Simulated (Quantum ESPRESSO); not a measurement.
Quantum ESPRESSO 7.5, DFT, PBE, plane waves, SSSP 1.1.2 efficiency PBE: cubic fluorite HfO2, atoms displaced (Hf8O16), 24 atoms. Basis and mesh were picked for this test and aren't claimed converged.

```yaml
cell: 10.16, 5.08, 5.08 Å; 90, 90, 90°
distance_to_the_nearest_atom: 2.06 to 2.20 Å
task: scf
k mesh: 2×3×3
ecutwfc: 45 Ry
ecutrho: 360 Ry
occupations: fixed
conv_thr: 2.4e-08 Ry
tprnfor: true
tstress: false
k-point pools (-nk): 4
diagonalization: david (default)
mixing_mode: plain (default)
mixing_beta: 0.7 (default)
mixing_ndim: 8 (default)
k-points computed: 10
bands: 96
electrons: 192
G-vectors of the density: 203795
FFT grid: 120×60×60
```

One run each. The counts of a restarted run leave out the earlier run.

All on 8 ranks. Base settings, kept where nothing else is said: startingwfc = atomic+random (default), startingpot = atomic (default), start = no earlier run (default). The settings tried:
- the base settings
- startingwfc = file, startingpot = file, start = density and orbitals of a run with one atom 0.03 Å away
- startingwfc = atomic
- startingwfc = random
- startingwfc = file, start = orbitals of a run with one atom 0.03 Å away
- startingpot = file, start = density of a run with one atom 0.03 Å away

Q: Predict which of these converge in the fewest SCF iterations.

A: Fewest SCF iterations, with those close behind: startingpot = file, start = density of a run with one atom 0.03 Å away (10); startingwfc = file, startingpot = file, start = density and orbitals of a run with one atom 0.03 Å away (11). Most among those that reach the base run's result: startingwfc = file, start = orbitals of a run with one atom 0.03 Å away (17); startingwfc = random (15); startingwfc = atomic (15); the base settings (15). All converged.

| setting | SCF iterations | end |
|---|---|---|
| startingpot = file, start = density of a run with one atom 0.03 Å away | 10 | converged |
| startingwfc = file, startingpot = file, start = density and orbitals of a run with one atom 0.03 Å away | 11 | converged |
| the base settings | 15 | converged |
| startingwfc = atomic | 15 | converged |
| startingwfc = random | 15 | converged |
| startingwfc = file, start = orbitals of a run with one atom 0.03 Å away | 17 | converged |
